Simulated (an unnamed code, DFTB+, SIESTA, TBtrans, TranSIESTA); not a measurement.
# Green-function transport: C4 chain between two Pt chains

Which level of theory is enough for the transmission of C4 chain between two Pt chains? The current runs along the third cell vector; the first and last atoms are layers of the leads.

Calculated with SIESTA 5.4.2, TranSIESTA 5.4.2, TBtrans 5.4.2, the unnamed code and DFTB+ 25.1; PBE, numerical atomic orbitals (DZP), PseudoDojo norm-conserving files converted to PSML; other levels are named step by step, in the first sound run; inputs show where later runs differ.

**1. The structure**

The cell holds 16 atoms: 12 Pt and 4 C. Cell: a = 9.000 Å, b = 9.000 Å, c = 33.831 Å, α = 90.0°, β = 90.0°, γ = 90.0°. Regions: left electrode layer, 4 atoms (4 Pt); scattering region, 8 atoms (4 Pt and 4 C); right electrode layer, 4 atoms (4 Pt). Vacuum lies along a and b. The structure's axis is c.

Structure file:

```xyz
16
Lattice="9.0000 0.0000 0.0000 0.0000 9.0000 0.0000 0.0000 0.0000 33.8314" Properties=species:S:1:pos:R:3
Pt    4.5000    4.5000    1.2000
Pt    4.5000    4.5000    3.6000
Pt    4.5000    4.5000    6.0000
Pt    4.5000    4.5000    8.4000
Pt    4.5000    4.5000   10.8000
Pt    4.5000    4.5000   13.2000
C     4.5000    4.5000   15.0157
C     4.5000    4.5000   16.2457
C     4.5000    4.5000   17.5857
C     4.5000    4.5000   18.8157
Pt    4.5000    4.5000   20.6314
Pt    4.5000    4.5000   23.0314
Pt    4.5000    4.5000   25.4314
Pt    4.5000    4.5000   27.8314
Pt    4.5000    4.5000   30.2314
Pt    4.5000    4.5000   32.6314
```

**2. Bulk run of the lead**

First the electrode alone: a periodic run of one principal layer, saved for the self-energies. Its Fermi level is the reference for all that follows.

Input file ELEC.fdf:

```
SystemLabel ELEC
NumberOfAtoms 4
NumberOfSpecies 2
%block ChemicalSpeciesLabel
  1 78 Pt
  2 6 C
%endblock ChemicalSpeciesLabel
LatticeConstant 1.0 Ang
%block LatticeVectors
  9.000000 0.000000 0.000000
  0.000000 9.000000 0.000000
  0.000000 0.000000 9.600000
%endblock LatticeVectors
AtomicCoordinatesFormat Ang
%block AtomicCoordinatesAndAtomicSpecies
  4.500000 4.500000 1.200000 1
  4.500000 4.500000 3.600000 1
  4.500000 4.500000 6.000000 1
  4.500000 4.500000 8.400000 1
%endblock AtomicCoordinatesAndAtomicSpecies
XC.Functional GGA
XC.Authors PBE
PAO.BasisSize DZP
PAO.EnergyShift 0.01 Ry
PAO.SplitNorm 0.15
Mesh.Cutoff 300 Ry
ElectronicTemperature 300 K
Spin non-polarized
MaxSCFIterations 200
SCF.MustConverge true
SCF.DM.Tolerance 0.0001
SCF.H.Tolerance 0.001 eV
SCF.Mixer.Method Pulay
SCF.Mixer.Weight 0.1
SCF.Mixer.History 10
WriteMullikenPop 1
%block kgrid.MonkhorstPack
  1 0 0 0.0
  0 1 0 0.0
  0 0 32 0.0
%endblock kgrid.MonkhorstPack
Diag.ParallelOverK true
TS.HS.Save true
```

On the command line:

```console
$ OMP_NUM_THREADS=1 siesta ELEC.fdf > dzp.lead.out
```

The log of the run:

```text
[set-up: chosen lines alone; mixer, timer, moment and ruler lines and repeats of a warning are left out throughout]
                           *  WELCOME TO SIESTA  *
reinit: Reading from file ELEC.fdf
reinit: System Label: ELEC
Semicore shell(s) with  8 electrons included in the valence for Pt
%block PAO.Basis                 # Define Basis set
# WARNING: This information might be incomplete!
Pt                    5                    # Species label, number of l-shells
 n=5   0   1                         # n, l, Nzeta
   2.496
   1.000
 n=6   0   2                         # n, l, Nzeta
   6.393      4.658
   1.000      1.000
 n=5   1   1                         # n, l, Nzeta
   2.949
   1.000
 n=6   1   1                         # n, l, Nzeta
   6.393
   1.000
 n=5   2   2                         # n, l, Nzeta
   4.859      3.270
   1.000      1.000
C                     2                    # Species label, number of l-shells
 n=2   0   2                         # n, l, Nzeta
   4.484      3.048
   1.000      1.000
 n=2   1   2 P   1                   # n, l, Nzeta, Polarization, NzetaPol
   5.436      3.692
   1.000      1.000
%endblock PAO.Basis
siesta: System type = chain
initatomlists: Number of atoms, orbitals, and projectors:      4    76   128
redata: Spin configuration                          = none
redata: Mesh Cutoff                                 =   300.0000 Ry
redata: Max. number of SCF Iter                     =      200
Total number of electrons:    72.000000
siesta: k-grid: Number of k-points = 17
Attempting to read DM from file... Failed...
InitMesh: MESH = 96 x 96 x 108 = 995328
InitMesh: Mesh cutoff (required, used) =   300.000   314.456 Ry
[...]
iscf     Eharris(eV)        E_KS(eV)     FreeEng(eV)     dDmax    Ef(eV) dHmax(eV)
   scf:    1   -14132.247968   -14176.090556   -14176.102929  1.696860 -1.582071 17.333675
   scf:    2   -14193.560451   -14185.300978   -14185.312888  0.422734 -2.484288 12.521782
   scf:    3   -14199.364283   -14195.280868   -14195.293603  0.929639 -5.031446  0.633739
   scf:    4   -14194.998696   -14195.196903   -14195.210641  0.116628 -5.409321  1.305897
   scf:    5   -14195.354836   -14195.307029   -14195.320010  0.074716 -5.147998  0.053929
   scf:    6   -14195.301653   -14195.304767   -14195.317680  0.009261 -5.177463  0.193470
   scf:    7   -14195.307313   -14195.307150   -14195.320187  0.016472 -5.125247  0.034406
   scf:    8   -14195.307247   -14195.307204   -14195.320242  0.001101 -5.128727  0.017205
   scf:    9   -14195.307236   -14195.307226   -14195.320260  0.001209 -5.132867  0.000235
mix: Pulay -- inversion failed, > SVD [rank/size] 4 / 8
   scf:   10   -14195.307226   -14195.307226   -14195.320260  0.000014 -5.132911  0.000025
SCF Convergence by DM+H criterion
max |DM_out - DM_in|         :     0.0000143346
max |H_out - H_in|      (eV) :     0.0000253492
SCF cycle converged after 10 iterations
[...]
siesta: E_KS(eV) =           -14195.3072
[...]
Max    0.000000    constrained
[...]
siesta: Final energy (eV):
siesta:  Band Struct. =   -2453.604374
siesta:       Kinetic =    4072.750050
siesta:       Hartree =   10333.466874
siesta:         Edftu =       0.000000
siesta:       Eso     =       0.000000
siesta:    Ext. field =       0.000000
siesta:         Exch. =   -2427.946406
siesta:         Corr. =    -151.180756
siesta:     Bulk bias =       0.000000
siesta:   Exch.-corr. =   -2579.127161
siesta:  Ion-electron =  -25349.972919
siesta:       Ion-ion =    -672.424069
siesta:       Ekinion =       0.000000
siesta: D3 dispersion =       0.000000
siesta:         Total =  -14195.307226
siesta:         Fermi =      -5.132911
[...]
WARNING: BASIS_ENTHALPY and BASIS_HARRIS_ENTHALPY files are deprecated. They will be removed in future releases.
[...]
Mulliken Atomic Populations:
Atom #   charge [q] valence [e]  Species
     1    -0.000000   18.000000  Pt
     2    -0.000000   18.000000  Pt
     3     0.000000   18.000000  Pt
     4     0.000000   18.000000  Pt
--------------------
 Total     0.000000
[...]
InitMesh               1       0.024       0.024     0.26
[...]
Job completed
Job completed
```

Run time: 9.8 s. Hardware: 1 MPI rank of Intel Xeon 6975P-C (Granite Rapids), shared host; peak memory 0.3 GiB.

This step gave:

* free energy: -14195.3203 eV
* Fermi energy: -5.133 eV
* orbitals: 76
* largest coupling past the next principal layer: 0 eV

SIESTA lists orbital radii in bohr. The longest on the lead's atoms, 6.39 bohr, is 3.38 Å, so two such orbitals overlap up to 6.77 Å; the nearest atoms of layers two apart are 12.00 Å apart. The projectors of the pseudopotentials let the Hamiltonian reach a little farther than the overlap.

The open system couples each principal layer to its neighbours alone. The stored Hamiltonian has no element past the next layer.

**3. Self-consistent junction, 0 V, case PBE, DZP**

This step: PBE, numerical atomic orbitals (DZP), PseudoDojo norm-conserving files converted to PSML; open system by non-equilibrium Green functions (TranSIESTA 5.4.2).

The scattering region is made self-consistent with the leads attached; the density comes from a contour in the complex plane, and the charge is free to flow in or out.

Input file DEV.fdf:

```
SystemLabel DEV
NumberOfAtoms 16
NumberOfSpecies 2
%block ChemicalSpeciesLabel
  1 78 Pt
  2 6 C
%endblock ChemicalSpeciesLabel
LatticeConstant 1.0 Ang
%block LatticeVectors
  9.000000 0.000000 0.000000
  0.000000 9.000000 0.000000
  0.000000 0.000000 33.831400
%endblock LatticeVectors
AtomicCoordinatesFormat Ang
%block AtomicCoordinatesAndAtomicSpecies
  4.500000 4.500000 1.200000 1
  4.500000 4.500000 3.600000 1
  4.500000 4.500000 6.000000 1
  4.500000 4.500000 8.400000 1
  4.500000 4.500000 10.800000 1
  4.500000 4.500000 13.200000 1
  4.500000 4.500000 15.015700 2
  4.500000 4.500000 16.245700 2
  4.500000 4.500000 17.585700 2
  4.500000 4.500000 18.815700 2
  4.500000 4.500000 20.631400 1
  4.500000 4.500000 23.031400 1
  4.500000 4.500000 25.431400 1
  4.500000 4.500000 27.831400 1
  4.500000 4.500000 30.231400 1
  4.500000 4.500000 32.631400 1
%endblock AtomicCoordinatesAndAtomicSpecies
XC.Functional GGA
XC.Authors PBE
PAO.BasisSize DZP
PAO.EnergyShift 0.01 Ry
PAO.SplitNorm 0.15
Mesh.Cutoff 300 Ry
ElectronicTemperature 300 K
Spin non-polarized
MaxSCFIterations 200
SCF.MustConverge true
SCF.DM.Tolerance 0.002
SCF.H.Tolerance 0.03 eV
TS.SCF.DM.Tolerance 0.0001
TS.SCF.H.Tolerance 2.205e-04 Ry
SCF.Mixer.Method Pulay
SCF.Mixer.Weight 0.1
SCF.Mixer.History 10
WriteMullikenPop 1
%block kgrid.MonkhorstPack
  1 0 0 0.0
  0 1 0 0.0
  0 0 5 0.0
%endblock kgrid.MonkhorstPack
%block TS.Elecs
  Left
  Right
%endblock TS.Elecs
%block TS.Elec.Left
  HS ELEC.TSHS
  chemical-potential Left
  semi-inf-direction -A3
  electrode-position 1
  bulk true
  Eta 0.0001 eV
  Out-of-core true
  tbt.Out-of-core false
%endblock TS.Elec.Left
%block TS.Elec.Right
  HS ELEC.TSHS
  chemical-potential Right
  semi-inf-direction +A3
  electrode-position end -1
  bulk true
  Eta 0.0001 eV
  Out-of-core true
  tbt.Out-of-core false
%endblock TS.Elec.Right
%block TS.ChemPots
  Left
  Right
%endblock TS.ChemPots
%block TS.ChemPot.Left
  mu V/2
  contour.eq
    begin
      C-Left
      T-Left
    end
%endblock TS.ChemPot.Left
%block TS.Contour.C-Left
  part circle
  from -120.0 eV + V/2 to -10 kT + V/2
  points 40
  method g-legendre
%endblock TS.Contour.C-Left
%block TS.Contour.T-Left
  part tail
  from prev to inf
  points 10
  method g-fermi
%endblock TS.Contour.T-Left
%block TS.ChemPot.Right
  mu -V/2
  contour.eq
    begin
      C-Right
      T-Right
    end
%endblock TS.ChemPot.Right
%block TS.Contour.C-Right
  part circle
  from -120.0 eV - V/2 to -10 kT - V/2
  points 40
  method g-legendre
%endblock TS.Contour.C-Right
%block TS.Contour.T-Right
  part tail
  from prev to inf
  points 10
  method g-fermi
%endblock TS.Contour.T-Right
TS.Elecs.Neglect.Principal true
TS.Contours.Eq.Pole 2.5 eV
%block TS.Contours.nEq
  neq
%endblock TS.Contours.nEq
%block TS.Contour.nEq.neq
  part line
  from -|V|/2 - 5 kT to |V|/2 + 5 kT
  delta 0.02 eV
  method mid-rule
%endblock TS.Contour.nEq.neq
Diag.ParallelOverK true
SaveElectrostaticPotential true
DM.UseSaveDM true
SolutionMethod transiesta
TS.Voltage 0 eV
TS.SCF.dQ.Converge false
TS.Contours.nEq.Eta 0.005 eV
```

On the command line:

```console
$ OMP_NUM_THREADS=1 siesta DEV.fdf > dzp.scf0.out
```

The log of the run:

```text
[set-up: chosen lines alone; mixer, timer, moment and ruler lines and repeats of a warning are left out throughout]
                           *  WELCOME TO SIESTA  *
reinit: Reading from file DEV.fdf
reinit: System Label: DEV
Semicore shell(s) with  8 electrons included in the valence for Pt
# WARNING: This information might be incomplete!
siesta: System type = chain
initatomlists: Number of atoms, orbitals, and projectors:     16   280   416
redata: Spin configuration                          = none
redata: Mesh Cutoff                                 =   300.0000 Ry
redata: Max. number of SCF Iter                     =      200
Total number of electrons:   232.000000
siesta: k-grid: Number of k-points = 3
ts: Voltage                                         =    0.0000 Volts
ts: Electronic temperature                          =  300.000000 K
ts: Solution method                                 =    BTD
ts:           >> Electrodes <<
ts: >> Left
ts:   Semi-infinite direction for electrode         = negative wrt. E3
ts:   Chemical shift                                =    0.000000 eV
ts:   Electronic temperature                        =  300.000000 K
ts:   Bulk H, S in electrode region                 =    T
ts: >> Right
ts:   Semi-infinite direction for electrode         = positive wrt. E3
ts:   Chemical shift                                =    0.000000 eV
ts:   Electronic temperature                        =  300.000000 K
ts:   Bulk H, S in electrode region                 =    T
ts:            >> Residual contour <<
ts:    Number of poles                              =   16
ts:          >> Equilibrium contour <<
 Left principal cell is perfect!
 Right principal cell is perfect!
Attempting to read DM, EDM from TSDE file... Failed...
Attempting to read DM from file... Failed...
transiesta: Initialization run using siesta
InitMesh: MESH = 96 x 96 x 360 = 3317760
InitMesh: Mesh cutoff (required, used) =   300.000   312.944 Ry
[...]
iscf     Eharris(eV)        E_KS(eV)     FreeEng(eV)     dDmax    Ef(eV) dHmax(eV)
   scf:    1   -42619.248350   -43038.153592   -43038.268032  1.887163 -1.783550 67.859732
   scf:    2   -39760.665565   -42183.809478   -42183.843690  2.662868 -0.255931204.357148
   scf:    3   -42993.333806   -43195.707172   -43195.716073  2.199753 -2.798022 17.674719
   scf:    4   -43057.518792   -43181.133604   -43181.143997  0.789316 -3.488470 42.850543
   scf:    5   -43195.860038   -43189.202704   -43189.229506  0.101943 -3.661686 40.535381
   scf:    6   -43164.998662   -43216.043045   -43216.159614  0.890033 -5.044314 18.454539
   scf:    7   -43234.162537   -43226.545009   -43226.636571  0.189518 -5.257602 11.495393
   scf:    8   -43236.386716   -43233.081302   -43233.169098  0.141404 -5.155760  4.487615
   scf:    9   -43233.057699   -43233.079482   -43233.165298  0.011195 -5.146135  4.384035
   scf:   10   -43232.111599   -43233.666133   -43233.765217  0.210168 -5.190700  2.533708
   scf:   11   -43234.340482   -43234.253431   -43234.347225  0.082846 -5.180373  0.930305
   scf:   12   -43233.025700   -43233.857698   -43233.944819  0.059383 -5.157727  3.323924
   scf:   13   -43232.466536   -43233.932006   -43234.029873  0.108535 -5.157542  2.752817
   scf:   14   -43233.368462   -43233.674340   -43233.772602  0.026085 -5.164999  3.474107
   scf:   15   -43234.454838   -43234.263688   -43234.361317  0.058172 -5.163070  0.861662
   scf:   16   -43234.300516   -43234.293388   -43234.390085  0.014837 -5.164379  0.202156
   scf:   17   -43234.294603   -43234.294342   -43234.391003  0.003142 -5.166144  0.073766
   scf:   18   -43234.295529   -43234.295159   -43234.391537  0.004260 -5.167510  0.025867
   scf:   19   -43234.295454   -43234.295322   -43234.391645  0.001052 -5.169196  0.009860
SCF Convergence by DM+H criterion
max |DM_out - DM_in|         :     0.0010524538
max |H_out - H_in|      (eV) :     0.0098596953
SCF cycle converged after 19 iterations
[...]
*  WELCOME TO TRANSIESTA  *
[...]
transiesta: Charge distribution, target =    232.00000
Total charge                  [Q]  :    232.00000
Device                        [D]  :     87.28587
Left                          [E1] :    71.24374
Left                 / device [C1] :     0.73971
Right                         [E2] :    71.24386
Right                / device [C2] :     0.73970
Other                         [O]  :      0.74713
Excess charge                [dQ]  : -5.96856E-13
ts-q:         D        E1        C1        E2        C2         dQ
ts-q:    87.343    71.244     0.751    71.244     0.750  0.788E-01
[...]
iscf     Eharris(eV)        E_KS(eV)     FreeEng(eV)     dDmax    Ef(eV) dHmax(eV)
ts-scf:    1   -53108.104379   -53106.994643   -53106.994643  0.048138 -5.169196  0.348001
ts-q:    87.074    71.244     0.745    71.244     0.745 -0.202E+00
ts-scf:    2   -53102.257417   -53104.754339   -53104.754339  0.043470 -5.169196  1.749229
ts-q:    87.308    71.244     0.746    71.244     0.746  0.342E-01
ts-scf:    3   -53107.737842   -53106.305862   -53106.305862  0.032200 -5.169196  0.134414
ts-q:    87.306    71.244     0.744    71.244     0.743  0.276E-01
ts-scf:    4   -53105.889072   -53106.097775   -53106.097775  0.003610 -5.169196  0.182647
ts-q:    87.303    71.244     0.743    71.244     0.743  0.226E-01
ts-scf:    5   -53105.892735   -53105.995772   -53105.995772  0.004578 -5.169196  0.108524
ts-q:    87.293    71.244     0.742    71.244     0.741  0.108E-01
ts-scf:    6   -53105.668939   -53105.832210   -53105.832210  0.003492 -5.169196  0.012627
ts-q:    87.295    71.244     0.741    71.244     0.741  0.121E-01
ts-scf:    7   -53105.849972   -53105.841137   -53105.841137  0.001418 -5.169196  0.012258
ts-q:    87.293    71.244     0.741    71.244     0.741  0.106E-01
ts-scf:    8   -53105.860909   -53105.850986   -53105.850986  0.001529 -5.169196  0.004204
ts-q:    87.293    71.244     0.741    71.244     0.741  0.106E-01
ts-scf:    9   -53105.868302   -53105.859644   -53105.859644  0.000332 -5.169196  0.003455
ts-q:    87.293    71.244     0.741    71.244     0.741  0.105E-01
ts-scf:   10   -53105.874147   -53105.866893   -53105.866893  0.000708 -5.169196  0.000502
ts-q:    87.293    71.244     0.741    71.244     0.741  0.993E-02
ts-scf:   11   -53105.854468   -53105.860668   -53105.860668  0.000146 -5.169196  0.002764
ts-q:    87.293    71.244     0.741    71.244     0.741  0.104E-01
ts-scf:   12   -53105.874246   -53105.867468   -53105.867468  0.000085 -5.169196  0.000117
SCF Convergence by DM+H criterion
max |DM_out - DM_in|         :     0.0000849102
max |H_out - H_in|      (eV) :     0.0001167776
     Q(TS) - Q(dev)          :     0.0103580358
SCF cycle converged after 12 iterations
[...]
siesta: E_KS(eV) =           -43234.2988
[...]
Max    6.572659    constrained
[...]
Max    6.572659    constrained
[...]
transiesta: Charge distribution, target =    232.00000
Total charge                  [Q]  :    232.01036
Device                        [D]  :     87.29303
Left                          [E1] :    71.24374
Left                 / device [C1] :     0.74134
Right                         [E2] :    71.24386
Right                / device [C2] :     0.74126
Other                         [O]  :      0.74713
Excess charge                [dQ]  :  1.03580E-02
[...]
siesta: Final energy (eV):
siesta:  Band Struct. =   -7571.165537
siesta:       Kinetic =   12651.043963
siesta:       Hartree =   32784.101774
siesta:         Edftu =       0.000000
siesta:       Eso     =       0.000000
siesta:    Ext. field =       0.000000
siesta:         Exch. =   -7493.509816
siesta:         Corr. =    -472.653948
siesta:     Bulk bias =       0.000000
siesta:   Exch.-corr. =   -7966.163764
siesta:  Ion-electron =  -80011.511122
siesta:       Ion-ion =    -691.769603
siesta:       Ekinion =       0.000000
siesta: D3 dispersion =       0.000000
siesta:         Total =  -43234.298752
ts:         E-dN  =       0.000000
ts:     Band Stru =   -2669.499927
ts:       Kinetic =    4509.619458
ts:      Ion-elec =  -81741.655333
ts:         Total =  -53105.867468
siesta:         Fermi =      -5.169196
siesta: Atomic forces (eV/Ang):
siesta:      1    0.000000    0.000000    0.153688
siesta:      2   -0.000000   -0.000000    0.051547
siesta:      3    0.000000    0.000000    0.037775
siesta:      4   -0.000000   -0.000000   -0.164376
siesta:      5   -0.000000   -0.000000   -0.625526
siesta:      6    0.000000   -0.000000   -0.654681
siesta:      7    0.000000   -0.000000   -5.271748
siesta:      8    0.000000   -0.000000    6.572659
siesta:      9   -0.000000   -0.000000   -6.572597
siesta:     10   -0.000000   -0.000000    5.271748
siesta:     11   -0.000000    0.000000    0.654636
siesta:     12    0.000000   -0.000000    0.624997
siesta:     13    0.000000   -0.000000    0.164015
siesta:     14   -0.000000    0.000000   -0.037150
siesta:     15    0.000000    0.000000   -0.050994
siesta:     16   -0.000000    0.000000   -0.153991
siesta: ----------------------------------------
siesta:    Tot    0.000000    0.000000    0.000001
[...]
WARNING: BASIS_ENTHALPY and BASIS_HARRIS_ENTHALPY files are deprecated. They will be removed in future releases.
[...]
Mulliken Atomic Populations:
Atom #   charge [q] valence [e]  Species
     1    -0.002280   18.002280  Pt
     2     0.009640   17.990360  Pt
     3    -0.010432   18.010432  Pt
     4     0.015098   17.984902  Pt
     5    -0.016955   18.016955  Pt
     6     0.120089   17.879911  Pt
     7    -0.124570    4.124570  C
     8     0.004217    3.995783  C
     9     0.004217    3.995783  C
    10    -0.124570    4.124570  C
    11     0.120105   17.879895  Pt
    12    -0.016866   18.016866  Pt
    13     0.015012   17.984988  Pt
    14    -0.010514   18.010514  Pt
    15     0.009680   17.990320  Pt
    16    -0.002227   18.002227  Pt
--------------------
 Total    -0.010358
[...]
dhscf: Vacuum level (max, mean) =    0.367757    0.228040 eV
[...]
InitMesh               1       0.035       0.035     0.05
[...]
Job completed
Job completed
```

Run time: 66 s. Hardware: 1 MPI rank; peak memory 0.62 GiB.

Numbers from this step:

```yaml
orbitals: 280
excess_charge_of_the_open_region: 0.0104 e
```

The open region is not held to a fixed charge; it ends 0.010 electron over neutrality, which is small. The largest force on an atom between the electrode layers and over 3 Å from them is 6.6 eV/Å, so this geometry lies far from its minimum at this level.

[end of part 1 of 4]

[Logs are printed without paths, hosts, clocks, repeated set-up lines and the standing remarks that a program may print on its own settings, such as how far it seeks lower states.]

[Hosts, paths, dates, database ids (printed as entryN), source tags and the programs' standing remarks are cut or masked in the printed files.]

[The hand estimate by Mott's formula is printed only where it lies within 25 % of the full integral.]
